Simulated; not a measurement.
# TiSi2: a form to analyse

```yaml
crystal:
  lattice:
    - [-1.58453, 1.58453, 4.15985]
    - [1.58453, -1.58453, 4.15985]
    - [1.58453, 1.58453, -4.15985]
  atoms:
    - { symbol: Ti, position: [0.00000, 0.00000, 0.00000] }
    - { symbol: Si, position: [0.32768, 0.32768, 0.00000] }
    - { symbol: Si, position: [0.67232, 0.67232, 0.00000] }
```

Problem. Give the reciprocal lattice vectors (with 2π) and the volume of the Brillouin zone.

Solution. rows in 1/Å:
```
0.0000  1.9827  0.7552
1.9827  0.0000  0.7552
1.9827  1.9827  0.0000
```

Zone volume 5.937 Å⁻³.

Problem. How many irreducible k-points remain of a Γ-centred 16×16×16 mesh, with time reversal?

Solution. 349 of 4096.

Relaxed structure: PBEsol, not spin-polarised, no dispersion term. These elements were put into this structure type; it need not be a real phase. By spglib and pymatgen, symprec 0.01 Å.
